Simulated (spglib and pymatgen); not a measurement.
RbLuBeF₆ in P2₁/m

Space group P2₁/m (No. 11); a = 6.5004 Å, b = 5.7802 Å, c = 7.0920 Å, α = γ = 90.00°, β = 113.72°

```csv
atom,site,symmetry,x,y,z
Rb,2e,m,0.0762,0.2500,0.2083
Lu,2e,m,0.3923,0.2500,0.8218
Be,2e,m,0.2355,0.7500,0.4646
F,4f,1,0.7592,0.0305,0.4012
F,2e,m,0.5659,0.2500,0.6013
F,4f,1,0.3296,0.5005,0.0325
F,2e,m,0.0048,0.7500,0.2667
```

Problem. Generate every atomic position in the conventional cell.

Solution. 18 atoms, in fractional coordinates:

```
atom       x       y       z
----  ------  ------  ------
Rb    0.0762  0.2500  0.2083
Rb    0.9238  0.7500  0.7917
Lu    0.3923  0.2500  0.8218
Lu    0.6077  0.7500  0.1782
Be    0.2355  0.7500  0.4646
Be    0.7645  0.2500  0.5354
F     0.2408  0.5305  0.5988
F     0.2408  0.9695  0.5988
F     0.7592  0.0305  0.4012
F     0.7592  0.4695  0.4012
F     0.4341  0.7500  0.3987
F     0.5659  0.2500  0.6013
F     0.3296  0.5005  0.0325
F     0.3296  0.9995  0.0325
F     0.6704  0.0005  0.9675
F     0.6704  0.4995  0.9675
F     0.0048  0.7500  0.2667
F     0.9952  0.2500  0.7333
```

Coordinates from mp-1209222 of the Materials Project (computed, not measured). Analysis: spglib and pymatgen, 0.01 Å.
